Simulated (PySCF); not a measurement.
Gas-phase reaction: 3 HCl + 2 H + C₃H₄ (propyne) = 3 CH₃Cl

Energies from PySCF, thermal terms from the rigid-rotor harmonic-oscillator model, ideal gas at 1 bar. Table values come from the NASA 1993 polynomials. † marks an energy on the PBE0/def2-TZVP geometry and frequencies; other levels use their own. MP2 freezes the core. 6-31G* has spherical d functions here. Open shells (unrestricted): H (multiplicity 2); the rest are closed-shell singlets. B3LYP is the form with VWN-RPA correlation. MP2 isn't extrapolated to the basis-set limit.

| level | ΔH°(298 K), kJ |
|---|---|
| table | -589.5 |
| B3LYP/6-31G* | ? |
| B3LYP/def2-TZVP† | -597.7 |
| HF/6-31G* | ? |
| HF/def2-TZVP† | -486.8 |
| MP2/def2-SVP† | ? |
| MP2/def2-TZVPP† | -559.7 |
| PBE/def2-TZVP† | -596.4 |
| PBE0/def2-TZVP | -612.2 |
| LDA/def2-TZVP† | -675.7 |
| ωB97M-V/def2-TZVP† | ? |

Problem. Fill in the missing entries.

Solution. 
- B3LYP/6-31G*, ΔH°(298 K), kJ: -668.1
- HF/6-31G*, ΔH°(298 K), kJ: -540.2
- MP2/def2-SVP†, ΔH°(298 K), kJ: -522.6
- ωB97M-V/def2-TZVP†, ΔH°(298 K), kJ: -605.3
